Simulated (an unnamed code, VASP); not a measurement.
# HC2Cl (H-CC-Cl chair, 1 layer): VASP beside the unnamed code

Aim: how closely do two programs agree when they are given the same cell, functional and k mesh? Of the first pair: The structure shown is the start of the unnamed-code relaxation below; VASP solves that cell, so the two are compared at the walk's first step.

Calculated with the unnamed code; plane waves, with VASP 6.6.1 beside it; PBE.

## Step 1: The starting structure

The cell holds 4 atoms: 1 Cl, 2 C and 1 H. Its edges and angles: a = 2.508 Å, b = 2.508 Å, c = 18.357 Å, α = 90.0°, β = 90.0°, γ = 120.0°. Vacuum lies along c.

## Step 2: unnamed code: relaxation, PBE

The unnamed code runs on its default PAW (the set named soft_2) files.

The two programs are compared at the cell with which this relaxation starts, whose forces are those of its first step.

input.yaml

```yaml
crystal:
  lattice:
    - [2.508, 0.0, 0.0]
    - [-1.254, 2.1719917127, 0.0]
    - [0.0, 0.0, 18.3566666667]
  atoms:
    - { symbol: Cl, position: [0.6666666667, 0.3333333333, 0.4085709098] }
    - { symbol: C, position: [0.6666666667, 0.3333333333, 0.5055384057] }
    - { symbol: C, position: [0.3333333333, 0.6666666667, 0.5331396405] }
    - { symbol: H, position: [0.3333333333, 0.6666666667, 0.5914290902] }
kpoints:
  mp_grid: { grid: [12, 12, 1] }
hamiltonian:
  xc: pbe
scf:
  occupations: { method: fermi_dirac, width: 0.05 }
  convergence: { dr2_threshold: 1.0e-08 }
efield:
  axis: 3
  dipole_correction: true
  ramp_position: 0.97
  ramp_width: 0.04
relax:
  f_tol: 0.01
  cell: { fix: [c, alpha, beta] }
output:
  write_potential: true
  write_density: true
  volumetric_format: npy
```

Command:

```
$ dft run input.yaml --threads 2 --pin off --max-ram 4096MiB --backend cpu --events-out ev --progress --plain --runs-dir out
```

Numbers of over 12 decimals in the logs are rounded to 6 here.

Log:

```text
Warning: relax.cell: scf.convergence.dr2_threshold = 1e-8 eV is looser than the 4e-10 eV advised for a relaxation that steers and ends on the stress (1e-10 eV for each atom of the cell: 4). What an SCF threshold leaves in a stress goes as its square root, and in the free energy as the threshold itself, and one threshold admits the most on a small cell: [figures from the program's tests cut] Set scf.convergence.dr2_threshold to 4e-10 eV or tighter. The threshold is an SCF's pass mark: one that does not reach it within its budget of iterations ends unconverged, or closes short of it on a stop that the run arms, and scf.convergence.dr2_threshold's page says what that costs each kind of run
Engine: dft, x86_64-unknown-linux-gnu
Pseudopotentials: kind: paw
Pseudopotential: Cl, paw, valence charge 7, recommended cutoff 420 eV (normal), Cl.paw
Pseudopotential: C, paw, valence charge 4, recommended cutoff 420 eV (normal), C.paw
Pseudopotential: H, paw, valence charge 1, recommended cutoff 420 eV (normal), H.paw
Functional definition: PBE
  parameter kappa = 0.804
  parameter beta = 0.066725
  exchange = pbe_x(kappa = kappa, mu = beta*pi^2/3)
  correlation = pbe_c(beta = beta)
Crystal: 4 atoms, lattice volume = 99.995 Å³
Basis set: ecut = 420 eV, 1939 PW (Γ), exchange–correlation on 36×36×250 points (8 copies of the dense FFT grid, shifted against one another)
Bands: 12, of which v1, the nominal top of the filled ones, is band 8 counted from 1 (7 counted from 0)
Symmetry: 6 space group operations
Space group: P3m1 (ITA 156), of the structure as read, at distance tolerance 4.6e-5 Å
k-points: 19 of 144 (time reversal used)
Non-local potential: Cl, projectors of the file, l = 0: 2, l = 1: 2, l = 2: 2
Non-local potential: C, projectors of the file, l = 0: 2, l = 1: 2, l = 2: 1
Non-local potential: H, projectors of the file, l = 0: 2, l = 1: 1
PAW form: soft (Blöchl's): semilocal exchange-correlation on the pseudo side does not see the compensation charge
PAW one-centre angular grid: Cl, 110 points (default); XC on 64 Gauss nodes
PAW one-centre angular grid: C, 110 points (default); XC on 64 Gauss nodes
PAW one-centre angular grid: H, 110 points (default); XC on 64 Gauss nodes
Initial density: superposition of atomic densities (neutral atoms: chi_scale 0, normalization atom), corrected by the library's trained network
Initial wavefunctions: pseudopotential atomic-orbital guess
Functional: x = pbe(κ = 0.804, μ = 0.219515), c = pbe(β = 0.066725)
SCF iter   1: F=—  HF=-1594.597736 eV  |F-HF|=—  |Δ(HF+E_count)|=         —  Δρ=1.31e-2  dr2=4.13e-1  ethr=1.77e-3  p=0.082 e·Å  D=1.48e-1 V/Å  ΔV_dip=-2.71 eV  dr2_dipole=1.66e-1  V_vac-E_F(+/−)=0.91/3.62 eV  ⟨swp⟩=8.2  Hψ=1807  notcnv=0
efield: sawtooth ramp at fractional position 0.9700 (set: `efield.ramp_position`, or a place that a band, a saddle search or an elastic batch's reference lends), width 0.0400; the density the first Hamiltonian is built on has a dipole p = 0.082 e·Å; the dipole correction subtracts the counter field D = 1.48e-1 V/Å, which shifts the + side's vacuum level by -2.71 eV against the − side's; the planar-averaged density in the ramp window peaks in size at 2.1e-4 e/Å³
preconditioner: auto → LDOS  [insulator: Δε(μ)=0.188 eV  Ē_g=13.995 eV  σ=0.050 eV  W_gap=0.60  n_scr=10 (ndim 8)  ℏωp=14.9 eV  f_vac=0.642  D(μ)=1.10/eV (n_scr^D=8)  ε∞_Penn≈2.1  β→1.0]
SCF iter   2: F=—  HF=-1594.495324 eV  |F-HF|=—  |Δ(HF+E_count)|=   1.02e-1  Δρ=6.29e-3  dr2=9.11e-2  ethr=1.77e-3  p=0.041 e·Å  D=7.47e-2 V/Å  ΔV_dip=-1.37 eV  dr2_dipole=2.60e-3  V_vac-E_F(+/−)=1.40/2.77 eV  ⟨swp⟩=2.5  Hψ=564  notcnv=0
SCF iter   3: F=—  HF=-1594.488811 eV  |F-HF|=—  |Δ(HF+E_count)|=   6.51e-3  Δρ=4.38e-3  dr2=6.76e-2  ethr=5.70e-4  p=0.039 e·Å  D=7.04e-2 V/Å  ΔV_dip=-1.29 eV  dr2_dipole=3.23e-2  V_vac-E_F(+/−)=1.63/2.92 eV  ⟨swp⟩=3.5  Hψ=472  notcnv=0
SCF iter   4: F=—  HF=-1594.477481 eV  |F-HF|=—  |Δ(HF+E_count)|=   1.13e-2  Δρ=1.12e-3  dr2=1.82e-2  ethr=4.22e-4  p=0.027 e·Å  D=4.96e-2 V/Å  ΔV_dip=-0.91 eV  dr2_dipole=8.70e-3  V_vac-E_F(+/−)=1.79/2.70 eV  ⟨swp⟩=2.7  Hψ=399  notcnv=0
SCF iter   5: F=—  HF=-1594.476155 eV  |F-HF|=—  |Δ(HF+E_count)|=   1.33e-3  Δρ=8.01e-4  dr2=4.77e-3  ethr=1.14e-4  p=0.017 e·Å  D=3.16e-2 V/Å  ΔV_dip=-0.58 eV  dr2_dipole=2.07e-3  V_vac-E_F(+/−)=2.02/2.61 eV  ⟨swp⟩=2.6  Hψ=331  notcnv=0
SCF iter   6: F=—  HF=-1594.475736 eV  |F-HF|=—  |Δ(HF+E_count)|=   4.19e-4  Δρ=4.04e-4  dr2=4.65e-4  ethr=2.98e-5  p=0.010 e·Å  D=1.85e-2 V/Å  ΔV_dip=-0.34 eV  dr2_dipole=6.24e-5  V_vac-E_F(+/−)=2.24/2.58 eV  ⟨swp⟩=2.1  Hψ=331  notcnv=0
[...]
efield: sawtooth ramp at fractional position 0.9700 (set: `efield.ramp_position`, or a place that a band, a saddle search or an elastic batch's reference lends), width 0.0400; the density the first Hamiltonian is built on has a dipole p = 0.075 e·Å; the dipole correction subtracts the counter field D = 1.13e-1 V/Å, which shifts the + side's vacuum level by -2.07 eV against the − side's; the planar-averaged density in the ramp window peaks in size at 3.4e-6 e/Å³
[...]
eigensolver tolerance schedule: the retry pair's looser diagonalisation over-reported the residual by 1989.51 of it (diagonalisation noise at an unbounded share of the residual, at the tolerance the schedule requests for it); recorded, not acted on — ethr = c·dr2/N_el stays at c = 1.0e-1
preconditioner: auto → none  [insulator: Δε(μ)=0.507 eV  Ē_g=12.928 eV  σ=0.050 eV  W_gap=0.99  n_scr=10 (ndim 8)  ℏωp=13.5 eV  f_vac=0.663  D(μ)=0.01/eV (n_scr^D=0)  ε∞_Penn≈2.1]
SCF iter   2: F=—  HF=-1595.495600 eV  |F-HF|=—  |Δ(HF+E_count)|=   1.41e-4  Δρ=2.02e-5  dr2=7.00e-8  ethr=8.35e-10  p=0.075 e·Å  D=1.13e-1 V/Å  ΔV_dip=-2.07 eV  dr2_dipole=1.51e-8  V_vac-E_F(+/−)=1.18/3.25 eV  ⟨swp⟩=3.1  Hψ=519  notcnv=0
SCF iter   3: F=—  HF=-1595.495660 eV  |F-HF|=—  |Δ(HF+E_count)|=   6.01e-5  Δρ=1.08e-5  dr2=3.43e-7  ethr=4.37e-10  p=0.076 e·Å  D=1.13e-1 V/Å  ΔV_dip=-2.07 eV  dr2_dipole=9.49e-8  V_vac-E_F(+/−)=1.18/3.25 eV  ⟨swp⟩=3.3  Hψ=447  notcnv=0  recentre
iter 4 met the thresholds in force, and the SCF goes on: an eigenvalue changes by 7.79 meV, over its tolerance of 3.16 meV (output.eigenvalues, Limitations)
SCF iter   4: F=-1595.495685 eV  HF=-1595.495678 eV  |F-HF|=6.73e-6  |Δ(HF+E_count)|=   1.80e-5  Δρ=3.81e-6  dr2=3.60e-9  ethr=6.25e-11  p=0.076 e·Å  D=1.13e-1 V/Å  ΔV_dip=-2.07 eV  dr2_dipole=1.72e-10  V_vac-E_F(+/−)=1.18/3.25 eV  ⟨swp⟩=10.8  Hψ=1986  notcnv=0
iter 5 met the thresholds in force, and the SCF goes on: an eigenvalue changes by 11.25 meV, over its tolerance of 3.16 meV (output.eigenvalues, Limitations)
SCF iter   5: F=-1595.495685 eV  HF=-1595.495683 eV  |F-HF|=1.58e-6  |Δ(HF+E_count)|=   5.16e-6  Δρ=1.43e-6  dr2=6.64e-10  ethr=2.25e-11  p=0.075 e·Å  D=1.13e-1 V/Å  ΔV_dip=-2.07 eV  dr2_dipole=4.66e-11  V_vac-E_F(+/−)=1.18/3.25 eV  ⟨swp⟩=8.3  Hψ=1701  notcnv=0
Mixer restart at iter 5: flushing history
SCF iter   6: F=-1595.495685 eV  HF=-1595.495685 eV  |F-HF|=3.73e-9  |Δ(HF+E_count)|=   1.58e-6  Δρ=9.31e-7  dr2=4.03e-9  ethr=4.15e-12  p=0.075 e·Å  D=1.13e-1 V/Å  ΔV_dip=-2.07 eV  dr2_dipole=2.84e-10  V_vac-E_F(+/−)=1.18/3.25 eV  ⟨swp⟩=7.6  Hψ=1677  notcnv=0
SCF 13 converged in 6 iterations: F = -1595.495685 eV  dr2 = 4.03e-9
relax step  13: F+E_penalty+E_count = -1595.49568507 eV  Δ(F+E_penalty+E_count) = -6.723e-4 eV  max|allowed force component| = 2.376e-4 eV/Å  Δτ_max = 0.0000 Å  P = +0.002 GPa  Ω = 121.087 Å³  fix = [c, alpha, beta]  reactions: c +0.000 GPa  stress off target by 3.34e-3 GPa on what of the cell is left free  SCF on the basis re-selected at this cell (its energy is not comparable with the rows above)  (6 SCF iters)
basis re-selected at this cell: Δ(F+E_penalty+E_count) = -6.723e-4 eV, ΔP = +0.001 GPa vs the last step (what re-selecting the basis moved, of the pressure what is left beyond the Pulay correction that the steps carried, after the strain that the cell walked since its last selection, with what the two solves' SCF thresholds leave and, on support functions, any second-order correction that the steps lacked; it is no m [...]
SCF converged after 6 iterations
an eigenvalue changed by more than its tolerance at an iteration that met the thresholds in force, so the SCF went on 2 times, its first undamped step at iteration 5: the last check found none over its tolerance
Free energy (F): -1595.495685 eV
Harris-Foulkes:  -1595.495685 eV  (|F-HF|=3.73e-9)
Internal energy: -1595.495580 eV  (E = F + TS)
E sigma→0 (E₀):  -1595.495633 eV
Entropy (-TS):   -0.000105 eV (-0.026 meV/atom)
Fermi energy:    1.181564 eV
Dipole field:    D = 0.112841 V/Å  (p = 0.075510 e·Å, saw-weighted, corrected)
Work function:   Φ+ = 1.1785 eV   Φ− = 3.2500 eV
Levels:          The Fermi level and band energies are counted from a zero that moves with the ramp; work functions are not
--- Per-component energies (eV) ---
  E_band       = -131.701555
  E_kinetic    = 353.009728
  E_local      = -6753.131932  (includes V_loc(G=0)·N_el)
  E_nonlocal   = 82.674157
  E_hartree    = 3223.537625
  E_xc         = -211.697622
  E_vxc        = -252.173823  (∫ρ·V_xc dr)
  E_paw        = -857.345002  (= ΣΔE_a)
  E_vpaw       = -9.643020  (= ΣTr[D̂ρ^β])
  E_aug_tail   = -0.001276  (compensation charges beyond the density's cutoff)
  E_efield     = 0.004260  (sawtooth field / dipole correction)
  E_vefield    = 0.486798  (∫n·V_field dr)
  E_ewald      = 2567.454481
  E_smearing   = -0.000105  (= −TS)
  E_closure    = -0.000000  (closes the sum)
  Σ components = -1595.495685   (vs F -1595.495685, Δ=0.00e0)
--- Forces (eV/Å), atoms counted from 1 ---
  atom   1  Cl    -0.00000000    -0.00000000    -0.00008606
  atom   2  C      0.00000000     0.00000000    -0.00000966
  atom   3  C      0.00000000    -0.00000000     0.00023144
  atom   4  H      0.00000000     0.00000000    -0.00016045
  max |Σ_I F_I| component: 2.47e-5 eV/Å
--- Stress (GPa, compression-positive) ---
        0.003335       0.000000       0.000000
        0.000000       0.003335      -0.000000
        0.000000      -0.000000       0.000387
  P = ⅓ Tr σ = 0.0024 GPa (0.024 kbar)
--- Band table (eV; the first three rows and the last of 19) ---
  k-point 0: bands = [... 4 lower, -3.3360, -3.3360, 0.9091, 0.9091, 1.4153, 2.7445, 3.3200, 3.9848]
  k-point 1: bands = [... 4 lower, -4.0243, -3.5758, 0.2990, 0.7974, 1.5798, 2.9096, 3.4513, 4.3058]
  k-point 2: bands = [... 4 lower, -5.0352, -4.1414, -1.0701, 0.4850, 2.0630, 3.2101, 3.7560, 4.3450]
  k-point 18: bands = [... 4 lower, -7.0889, -5.7142, -4.4173, -3.8637, 4.5558, 5.6196, 7.4016, 8.7172]
--- Relaxed structure (11 steps of the walk, 10 accepted, 2 SCFs on fresh bases) ---
  F+E_penalty+E_count = -1595.49568507 eV   max|allowed force component| = 2.376e-4 eV/Å   (the final SCF, on the basis selected at the relaxed cell)
  cell:  # Å, volume = 121.0875 Å³
    - [2.759862, 0.0, 0]
    - [-1.379931, 2.390111, 0]
    - [0, 0, 18.3566666667]
  atoms:
    - { symbol: Cl, position: [0.666667, 0.333333, 0.409773] }
    - { symbol: C, position: [0.666667, 0.333333, 0.505833] }
    - { symbol: C, position: [0.333333, 0.666667, 0.531429] }
    - { symbol: H, position: [0.333333, 0.666667, 0.591643] }
```

It took 7.3 s on 2 threads of AMD EPYC 9R45 (Zen 5), shared host; peak memory 0.46 GiB.

## Step 3: VASP: single point, PBE, start cell, pair 1

The same cell, functional, mesh and smearing now go to VASP, with its own data sets.

Lines of VASP's logs that name or quote its potential files are left out.

INCAR

```
SYSTEM = HC2Cl
PREC = Accurate
ENCUT = 520
EDIFF = 1E-06
NELM = 120
ISMEAR = -1
SIGMA = 0.05
LREAL = .FALSE.
ALGO = Normal
GGA = PE
NBANDS = 14
LORBIT = 11
LWAVE = .FALSE.
LCHARG = .FALSE.
ISIF = 2
LDIPOL = .TRUE.
IDIPOL = 3
DIPOL = 0.5 0.5 0.51
LVHAR = .TRUE.
LASPH = .TRUE.
GGA_COMPAT = .FALSE.
EFERMI = MIDGAP
NELMDL = -8
```

POSCAR

```
HC2Cl
1.0
    2.5080000000      0.0000000000      0.0000000000
   -1.2540000000      2.1719920000      0.0000000000
    0.0000000000      0.0000000000     18.3566670000
Cl C H
1 2 1
Direct
    0.6666665899      0.3333331799      0.4085709023
    0.6666665899      0.3333331799      0.5055383965
    0.3333332566      0.6666665132      0.5331396489
    0.3333332566      0.6666665132      0.5914290977
```

KPOINTS

```
Automatic mesh
0
Gamma
12 12 1
0 0 0
```

PAW data sets: Cl, C and H (PBE family, release 64).

Command:

```
$ mpirun -np 1 vasp_std
```

Log:

```text
[banner, memory and clock lines left out]
running    1 mpi-ranks, on    1 nodes
 distrk:  each k-point on    1 cores,    1 groups
 distr:  one band on    1 cores,    1 groups

 POSCAR found type information on POSCAR ClC H
 POSCAR found :  3 types and       4 ions
 LDA part: xc-table for (Slater+PW92), standard interpolation
 POSCAR, INCAR and KPOINTS ok, starting setup
 FFT: planning ... GRIDC
 FFT: planning ... GRID_SOFT
 FFT: planning ... GRID
 WAVECAR not read
 entering main loop
       N       E                     dE             d eps       ncg     rms          rms(c)
DAV:   1     0.122932682515E+03    0.12293E+03   -0.62638E+03   532   0.898E+02
DAV:   2    -0.983942062378E+01   -0.13277E+03   -0.12131E+03   854   0.198E+02
DAV:   3    -0.220733738342E+02   -0.12234E+02   -0.11947E+02   702   0.700E+01
DAV:   4    -0.223696392215E+02   -0.29627E+00   -0.29256E+00   796   0.119E+01
DAV:   5    -0.223779042927E+02   -0.82651E-02   -0.82586E-02   696   0.176E+00
DAV:   6    -0.223780905697E+02   -0.18628E-03   -0.18625E-03   814   0.264E-01
DAV:   7    -0.223780967639E+02   -0.61942E-05   -0.61942E-05   758   0.412E-02
DAV:   8    -0.223780969519E+02   -0.18798E-06   -0.18804E-06   680   0.710E-03    0.183E+01
DAV:   9    -0.211999959602E+02    0.11781E+01   -0.91914E-01   698   0.102E+01    0.102E+01
DAV:  10    -0.209637028137E+02    0.23629E+00   -0.13761E+00   764   0.807E+00    0.265E+00
DAV:  11    -0.209386755345E+02    0.25027E-01   -0.99507E-02   724   0.366E+00    0.969E-01
DAV:  12    -0.209227596882E+02    0.15916E-01   -0.47727E-02   708   0.239E+00    0.341E-01
DAV:  13    -0.209223551747E+02    0.40451E-03   -0.12860E-02   742   0.843E-01    0.134E-01
DAV:  14    -0.209221584943E+02    0.19668E-03   -0.47616E-04   784   0.201E-01    0.822E-02
DAV:  15    -0.209220224901E+02    0.13600E-03   -0.30984E-04   746   0.130E-01    0.447E-02
DAV:  16    -0.209220971086E+02   -0.74619E-04   -0.13974E-04   732   0.110E-01    0.263E-02
DAV:  17    -0.209221145311E+02   -0.17422E-04   -0.62564E-05   684   0.576E-02    0.161E-02
DAV:  18    -0.209221450076E+02   -0.30476E-04   -0.20665E-05   718   0.262E-02    0.700E-03
DAV:  19    -0.209221710730E+02   -0.26065E-04   -0.16366E-05   650   0.191E-02    0.100E-02
DAV:  20    -0.209221822460E+02   -0.11173E-04   -0.92595E-06   540   0.108E-02    0.467E-03
DAV:  21    -0.209221829637E+02   -0.71774E-06   -0.11518E-06   554   0.615E-03
   1 F= -.20922183E+02 E0= -.20919025E+02  d E =-.631625E-02
```

Hardware: 1 MPI rank of Intel Xeon Platinum 8488C (Sapphire Rapids), shared host.

(Part 1 of 2 ends here.)

[Lines on the potential files, build, host, timing and source positions are cut from VASP's logs without a mark.]

[Logs are printed without paths, hosts, clocks, repeated set-up lines and the standing remarks that a program may print on its own settings, such as how far it seeks lower states.]

[Hosts, paths, dates, database ids (printed as entryN), source tags and the programs' standing remarks are cut or masked in the printed files.]

[VASP runs that did not converge can be left out without a line of their own.]
